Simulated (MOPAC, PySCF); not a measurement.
[Sc(N(CH3)2)(Br)2], neutral singlet in the gas phase. 

Z-matrix (Å, degrees):
```
N
C 1 1.4520
H 2 1.1101 1 110.70
H 2 1.1166 3 107.76 1 -122.46
H 2 1.1166 3 107.77 4 -115.08
C 1 1.4520 2 113.94 3 -179.99
H 6 1.1100 1 110.70 2 -179.98
H 6 1.1166 7 107.76 1 -122.46
H 6 1.1166 7 107.77 8 -115.08
Sc 1 1.9434 2 123.03 3 0.00
Br 10 2.4724 1 116.48 2 -0.15
Br 10 2.4724 1 116.47 2 179.86
```
Charge 0, multiplicity 1.

All levels are single points at this geometry (PBE-D3(BJ)/def2-SVP); Pople sets use spherical d functions. Orbital energies aren't observables, and empty levels follow the basis.

HF/6-31G* (LANL2DZ on Sc) in PySCF gives dipole (D) = 3.83.

Question: Estimate the dipole (D) from each of these levels: B3LYP-D3(BJ)/def2-TZVP in PySCF; PBE-D3(BJ)/def2-TZVP in PySCF; TPSSh-D3(BJ)/def2-TZVP in PySCF; B3LYP/3-21G in PySCF; B3LYP/6-31G* (LANL2DZ on Sc) in PySCF; B3LYP/LANL2DZ in PySCF; M06-2X/6-31G* (LANL2DZ on Sc) in PySCF; SVWN5/6-31G* (LANL2DZ on Sc) in PySCF; HF/3-21G in PySCF; HF/STO-3G in PySCF; PM6 in MOPAC; PM7 in MOPAC.

Answer: 
```json
[
 {"level": "B3LYP-D3(BJ)/def2-TZVP in PySCF", "dipole (D)": "3.42"},
 {"level": "PBE-D3(BJ)/def2-TZVP in PySCF", "dipole (D)": "3.44"},
 {"level": "TPSSh-D3(BJ)/def2-TZVP in PySCF", "dipole (D)": "3.46"},
 {"level": "B3LYP/3-21G in PySCF", "dipole (D)": "4.04"},
 {"level": "B3LYP/6-31G* (LANL2DZ on Sc) in PySCF", "dipole (D)": "4.12"},
 {"level": "B3LYP/LANL2DZ in PySCF", "dipole (D)": "4.80"},
 {"level": "M06-2X/6-31G* (LANL2DZ on Sc) in PySCF", "dipole (D)": "4.28"},
 {"level": "SVWN5/6-31G* (LANL2DZ on Sc) in PySCF", "dipole (D)": "4.18"},
 {"level": "HF/3-21G in PySCF", "dipole (D)": "4.05"},
 {"level": "HF/STO-3G in PySCF", "dipole (D)": "1.49"},
 {"level": "PM6 in MOPAC", "dipole (D)": "4.37"},
 {"level": "PM7 in MOPAC", "dipole (D)": "3.69"}
]
```
